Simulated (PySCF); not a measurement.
Gas-phase reaction: 3 SiH₂ClNH₂ + Si₂N + 3 HCl = 2 SiH₂(NH₂)₂ + 3 SiHCl₂

Computed with PySCF (xtb for GFN2) and rigid-rotor harmonic-oscillator thermochemistry at 1 bar. † marks an energy on the PBE0/def2-TZVP geometry and frequencies; other levels use their own. 6-31G* has spherical d functions here. Open shells (unrestricted): Si₂N (multiplicity 2, electronic degeneracy 4), SiHCl₂ (multiplicity 2); the rest are closed-shell singlets. GFN2 has no spin-polarisation term. Spin-orbit splitting is ignored; it lowers the true energy and changes the entropy of Si₂N. B3LYP is the form with VWN-RPA correlation. No R ln 2 is added for the mirror-image form of SiH₂(NH₂)₂. SiH₂ClNH₂, SiH₂(NH₂)₂, SiHCl₂: computed as isolated molecules; such fragments, hydroxides, amides, oligomers or adducts are transient or little studied in the gas. The harmonic model lacks anharmonicity and excited electronic states, which grow with temperature; levels with a mode under 35 cm⁻¹ are left out. Internal rotation in SiH₂ClNH₂, SiH₂(NH₂)₂ is treated as a harmonic vibration of one conformer, which makes the entropy rough.

```csv
level,"ΔE electronic, kJ","ΔH°(298 K), kJ","ΔS°(298 K), J/K","ΔG°(600 K), kJ"
B3LYP/6-31G*,-135,-115,-228,22
B3LYP/def2-TZVP†,-152,-133,-233,7
BLYP/def2-TZVP†,-121,-102,-233,39
GFN2-xTB,-199,-172,-247,-23
M06-2X/def2-TZVP†,-192,-173,-233,-32
PBE/def2-SVP,-172,-155,-230,-16
PBE/def2-TZVP†,-184,-165,-233,-24
PBE0/def2-QZVP†,-208,-189,-233,-48
PBE0/def2-SVP†,-192,-172,-233,-32
ωB97M-V/def2-TZVP†,-161,-142,-233,-1
```
ΔH° is lowest at PBE0/def2-QZVP† and highest at BLYP/def2-TZVP†. No reference value is set beside these.
